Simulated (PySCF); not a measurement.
Gas-phase reaction: 2 SiCl2F2 + Cl2 = 2 SiCl3F + F2

Method: PySCF energies (xtb for GFN2) plus ideal-gas RRHO corrections (1 bar). † marks an energy on the PBE0/def2-TZVP geometry and frequencies; other levels use their own. MP2 freezes the core. 6-31G* has spherical d functions here. All species are closed-shell singlets. B3LYP is the form with VWN-RPA correlation. MP2 isn't extrapolated to the basis-set limit.

```json
[
 {"level": "B3LYP/def2-TZVP†", "ΔH°(298 K), kJ": "473"},
 {"level": "GFN2-xTB", "ΔH°(298 K), kJ": "?"},
 {"level": "HF/6-31G*", "ΔH°(298 K), kJ": "?"},
 {"level": "MP2/def2-SVP†", "ΔH°(298 K), kJ": "?"},
 {"level": "MP2/def2-TZVPP†", "ΔH°(298 K), kJ": "478"},
 {"level": "r2SCAN/def2-TZVP†", "ΔH°(298 K), kJ": "?"},
 {"level": "LDA/def2-TZVP†", "ΔH°(298 K), kJ": "456"},
 {"level": "ωB97M-V/def2-TZVP†", "ΔH°(298 K), kJ": "460"}
]
```

Problem. Fill in the missing entries.

Solution. 
- GFN2-xTB, ΔH°(298 K), kJ: 425
- HF/6-31G*, ΔH°(298 K), kJ: 489
- MP2/def2-SVP†, ΔH°(298 K), kJ: 427
- r2SCAN/def2-TZVP†, ΔH°(298 K), kJ: 455
